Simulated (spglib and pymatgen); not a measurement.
Space group I-4m2 (No. 119); a = 4.025 Å, b = 4.025 Å, c = 14.317 Å, α = 90.00°, β = 90.00°, γ = 90.00°

```csv
atom,site,symmetry,x,y,z
Mn,2c,-4m2,0.0000,0.5000,0.2500
Tl,2a,-4m2,0.0000,0.0000,0.0000
Cu,2d,-4m2,0.5000,0.0000,0.2500
Se,4e,2mm.,0.0000,0.0000,0.3585
```

**Question.** What layers does a cut along (101) meet, and what is the surface unit cell?

**Answer.** Surface mesh 4.025 Å × 7.703 Å, angle 105.1°, area 29.93 Å². The stacking repeats (up to a lateral shift) every 3.874 Å. Layers (atoms within 0.1 Å grouped), per mesh:

```json
[
 {"layer": "1", "height (Å)": "0.00", "atoms": "Se", "gap to next (Å)": "0.42"},
 {"layer": "2", "height (Å)": "0.42", "atoms": "Cu", "gap to next (Å)": "0.97"},
 {"layer": "3", "height (Å)": "1.39", "atoms": "Tl", "gap to next (Å)": "0.97"},
 {"layer": "4", "height (Å)": "2.36", "atoms": "Mn", "gap to next (Å)": "0.42"},
 {"layer": "5", "height (Å)": "2.78", "atoms": "Se", "gap to next (Å)": "1.10"}
]
```

The structure is the DFT-relaxed one (GGA, GGA+U or r2SCAN) of Materials Project entry mp-1221565. Worked out with spglib and pymatgen to 0.01 Å.
